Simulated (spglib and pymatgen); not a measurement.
NaH₄BrO₂ in P2₁/c

Space group P2₁/c (No. 14); a = 6.644 Å, b = 10.471 Å, c = 6.800 Å, α = γ = 90.00°, β = 113.45°

| atom | site | symmetry | x | y | z |
|---|---|---|---|---|---|
| Na | 4e | 1 | 0.0131 | 0.8323 | 0.4567 |
| H | 4e | 1 | 0.7652 | 0.0375 | 0.1348 |
| H | 4e | 1 | 0.3648 | 0.4842 | 0.2350 |
| H | 4e | 1 | 0.3585 | 0.2104 | 0.4154 |
| H | 4e | 1 | 0.2254 | 0.0979 | 0.2772 |
| Br | 4e | 1 | 0.7007 | 0.3854 | 0.2898 |
| O | 4e | 1 | 0.2166 | 0.5107 | 0.2197 |
| O | 4e | 1 | 0.2085 | 0.1858 | 0.3221 |

### Question
Do the factor-group analysis of the Γ-point phonons.

### Answer
Point group 2/m, 32 atoms in the primitive cell, 96 modes. Γ = 24Ag + 24Bg + 24Au + 24Bu. Acoustic: Au + 2Bu. IR active: 23Au + 22Bu. Raman active: 24Ag + 24Bg. Silent: none. (Labels as in phonopy's character tables, standard setting.)

### Question
Can this crystal be polar, piezoelectric or chiral, and how many independent tensor components has it?

### Answer
| Item | Value |
|---|---|
| Point group | 2/m |
| Centre of inversion | yes |
| Chiral (Sohncke) group | no |
| Spontaneous polarisation | forbidden |
| Dielectric tensor | 4 independent; non-zero ε11, ε22, ε33, ε13 |
| Piezoelectric tensor | all zero |
| Elastic tensor | 13 independent; non-zero C11, C12, C13, C15, C22, C23, C25, C33, C35, C44, C46, C55, C66 |

(Cartesian frame: b along y, a along x; Voigt indices.)

The structure is the DFT-relaxed one (GGA, GGA+U or r2SCAN) of Materials Project entry mp-23674. Worked out with spglib and pymatgen to 0.01 Å.
